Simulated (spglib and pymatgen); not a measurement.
# LiC₆ structure problem

A powder of LiC$_{6}$ is hexagonal.

Simulated powder pattern, Co Kα, λ = 1.79026 Å (kinematic, ideal powder, no thermal factors, no anomalous dispersion; the 18 strongest lines at most, above 1 %, up to 2θ = 90°):

```tsv
2θ (°)	I/Imax (%)
27.77	1.9
28.40	100
40.14	1.4
49.12	8.6
57.72	19
58.75	10
80.03	2.5
```

**Question.** Assign Miller indices and find the cell.

**Answer.** Centring P, a = 4.307 Å, b = 4.307 Å, c = 3.650 Å, α = 90.00°, β = 90.00°, γ = 120.00°. Lines: 27.77° (1 0 -1 0), 28.40° (0001), 40.14° (1 0 -1 1), 49.12° (1 1 -2 0), 57.72° (1 1 -2 1), 58.75° (0002), 80.03° (1 1 -2 2). The structure behind the pattern has space group P6/mmm (No. 191); the lines alone need not fix it.

The structure is the DFT-relaxed one (GGA, GGA+U or r2SCAN) of Materials Project entry mp-1001581. By spglib and pymatgen, symprec 0.01 Å.
